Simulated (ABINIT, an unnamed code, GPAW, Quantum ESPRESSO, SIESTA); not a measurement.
**Na₃Ca (P1, 4 atoms in the cell) computed with different codes at matched settings**

Self-consistent single point.

```
Na3Ca
1.0
    5.35463     0.00000     0.00000
    0.00000     5.35463     0.00000
    0.00000     0.00000     5.35463
Na Ca
3 1
Direct
  0.00451   0.49751   0.49936
  0.49938   0.00421   0.50437
  0.49663   0.49667   0.99444
  0.99947   0.00161   0.00183
```

Shared settings, as the unnamed code writes them: kpoints.mp_grid.grid = 3 3 3; scf.occupations.method = gaussian; scf.occupations.width = 0.272 eV. Potentials and cutoffs stand in the table.

| code | model | pressure (GPa) | largest force (eV/Å) | cutoff |
|---|---|---|---|---|
| unnamed code | LDA (PW92), PAW files made with PBE | -0.89 | 0.038 | default |
| ABINIT | LDA (PW92), norm-conserving pseudopotentials (PseudoDojo nc-sr-04 LDA standard) | -0.89 | 0.039 | 44 Ha |
| GPAW | LDA (Perdew-Wang 92), GPAW PAW datasets LDA (gpaw-data 1.0.1) | -0.87 | 0.039 | 850 eV |
| SIESTA | LDA PW92, numerical atomic orbitals TZP, PseudoDojo LDA standard norm-conserving potentials (rewritten from UPF to PSML) | -0.38 | 0.059 | grid 400 Ry |
| Quantum ESPRESSO | LDA (PZ), GBRV 1.5 ultrasoft (LDA) pseudopotentials | -0.90 | 0.038 | 40 Ry |

Size of the force on each atom (eV/Å): Sizes of forces hide their directions.

| code | Na1 | Na2 | Na3 | Ca4 |
|---|---|---|---|---|
| unnamed code | 0.028 | 0.029 | 0.038 | 0.031 |
| ABINIT | 0.028 | 0.030 | 0.039 | 0.031 |
| GPAW | 0.028 | 0.030 | 0.039 | 0.031 |
| SIESTA | 0.043 | 0.046 | 0.059 | 0.046 |
| Quantum ESPRESSO | 0.028 | 0.029 | 0.038 | 0.031 |

The spread over the programs that give each value: pressure within 0.52 GPa; largest force within 0.021 eV/Å.

SIESTA uses small atom-centred bases, whose incompleteness enters pressures, forces and empty levels differently from a plane-wave cutoff. The unnamed code's pressure is given at a fixed set of plane waves, as the other plane-wave codes print theirs. The same LDA comes in different parametrisations, which differ slightly.

On the base mesh (4 4 4) the same programs gave: the unnamed code pressure -0.96 GPa; Quantum ESPRESSO pressure -0.97 GPa; ABINIT pressure -0.96 GPa; GPAW pressure -0.94 GPa; SIESTA pressure -0.45 GPa.

The starting cell comes from a database of computed structures (which also holds hypothetical and non-ambient phases and stackings), without a prior relaxation at this level. Its atoms were displaced at random from the sites of space group no. 221.

Left out of this page: CP2K (on another mesh); Elk (not drawn, or without a comparable value).

Keys are those of the unnamed code.
